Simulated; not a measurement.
Breaking a bond: SeH, doublet.

Levels of theory: CASSCF(7,5)/aug-cc-pVDZ.

The active space was taken from AVAS on the full valence shells. The lowest solution found at each distance is kept, so the active orbitals can change their character along the curve. Natural occupation numbers of the active orbitals:

```
R / Å               occupations
-----  ------------------------
1.08   2.00 2.00 1.99 1.00 0.01
1.17   2.00 2.00 1.99 1.00 0.02
1.26   2.00 2.00 1.98 1.00 0.02
1.31   2.00 2.00 1.98 1.00 0.02
1.38   2.00 2.00 1.98 1.00 0.03
1.44   2.00 2.00 1.97 1.00 0.03
1.49   2.00 2.00 1.97 1.00 0.03
1.52   2.00 2.00 1.97 1.00 0.04
1.57   2.00 2.00 1.96 1.00 0.04
1.63   2.00 2.00 1.95 1.00 0.05
1.71   2.00 2.00 1.94 1.00 0.06
1.79   2.00 2.00 1.93 1.00 0.08
1.88   2.00 2.00 1.91 1.00 0.10
2.04   2.00 2.00 1.86 1.00 0.14
2.23   2.00 2.00 1.78 1.00 0.23
2.42   2.00 2.00 1.67 1.00 0.33
2.66   2.00 2.00 1.52 1.00 0.49
2.98   2.00 2.00 1.33 1.00 0.67
3.29   2.00 2.00 1.21 1.00 0.79
3.78   2.00 2.00 1.10 1.00 0.90
4.34   2.00 2.00 1.04 1.00 0.96
5.13   2.00 2.00 1.01 1.00 0.99
```
